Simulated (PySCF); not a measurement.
Gas-phase reaction: 2 C₂H₅ + C₄H₂ → 2 C₄H₆ (butadiene)

Energies from PySCF (xtb for GFN2), thermal terms from the rigid-rotor harmonic-oscillator model, ideal gas at 1 bar. Table values come from the NASA 1993 polynomials. After a fit of one offset per element over all species, the range-separated, M06-2X, PBE0/def2-QZVP and CCSD(T)/def2-TZVPP enthalpies, where run, lie to one side of the table for C₄H₂ (+23 kJ/mol): a fault of the table's entry, another state or a shared error of the levels is possible; this was not checked at source. S°(298 K) at PBE0/def2-TZVP differs from the NASA 1993 table for C₂H₅ (+9 J/mol/K); whether the harmonic model or the table's entry is off was not settled. † marks an energy on the PBE0/def2-TZVP geometry and frequencies; other levels use their own. 6-31G* has spherical d functions here. Open shells (unrestricted): C₂H₅ (multiplicity 2); the rest are closed-shell singlets. GFN2 has no spin-polarisation term. B3LYP is the form with VWN-RPA correlation. The harmonic model lacks anharmonicity and excited electronic states, which grow with temperature; levels with a mode under 35 cm⁻¹ are left out. Internal rotation in C₂H₅, C₄H₆ (butadiene) is treated as a harmonic vibration of one conformer, which makes the entropy rough. The table's entry may be an old estimate for C₂H₅, C₄H₂ (not checked at source).

```csv
level,"ΔH°(298 K), kJ",minus table,"ΔG°(1800 K), kJ"
table,-467.3,-,-145.5
B3LYP/6-31G*,-465.1,2.2,-82.8
B3LYP/def2-TZVP†,-451.1,16.2,-60.4
GFN2-xTB,-518.2,-50.9,-112.3
HF/6-31G*,-358.1,109.2,15.5
HF/def2-TZVP†,-363.4,103.9,27.2
M06-2X/def2-TZVP†,-469.6,-2.3,-79.0
PBE/def2-SVP,-483.3,-16.0,-94.5
PBE0/def2-QZVP†,-466.2,1.1,-75.6
r2SCAN/def2-TZVP†,-443.5,23.8,-52.8
ωB97M-V/def2-TZVP†,-480.5,-13.2,-89.9
ωB97X-V/def2-TZVP†,-481.3,-14.0,-90.7
```
